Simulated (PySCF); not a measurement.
Computed IR spectrum (relative IR intensity) of a molecule C4H4OSi. Coordinates come from a PBE-D3(BJ)/def2-SVP optimisation. The values are those of a single conformer. All values below come from PBE-D3(BJ)/def2-SVP (PySCF 2.14.0). Frequencies are harmonic and unscaled.

Lines under 2 % of the strongest are left out, and lines within 2 cm⁻¹ are merged.

```
ν (cm⁻¹)  relative intensity
--------  ------------------
131                      4.6
213                      6.3
241                       14
347                       20
374                       11
403                       16
582                       10
651                       27
695                       18
708                       17
773                       12
787                       71
858                      100
895                      4.6
2085                      27
2230                      24
3389                      28
3760                      24
```

### Question
Identify the compound among the candidates.
A) C#CC1=C[SiH2]O1
B) C#C[SiH](O)C#C
C) C#C[Si@@H]1C=CO1
D) C#CC1=CO[SiH2]1

### Answer
B, C#C[SiH](O)C#C
